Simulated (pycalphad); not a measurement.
CALPHAD calculation (pycalphad, COST 507 light-alloy database (1999)), 1 atm. These are 1990s assessments: newer ones move some temperatures and phases.

Task: How does the equilibrium phase assembly of Sn-4.257Zn (wt.%) change on cooling from 900 K to 300 K?

Result: 
```json
[
 {"T (K)": "485.5", "phases above": "liquid", "phases below": "bct (Sn) + liquid"},
 {"T (K)": "471.7", "phases above": "bct (Sn) + liquid", "phases below": "bct (Sn) + hcp (Zn)"}
]
```
Changes were sought between steps of 25 K, so a narrower field can be missed.
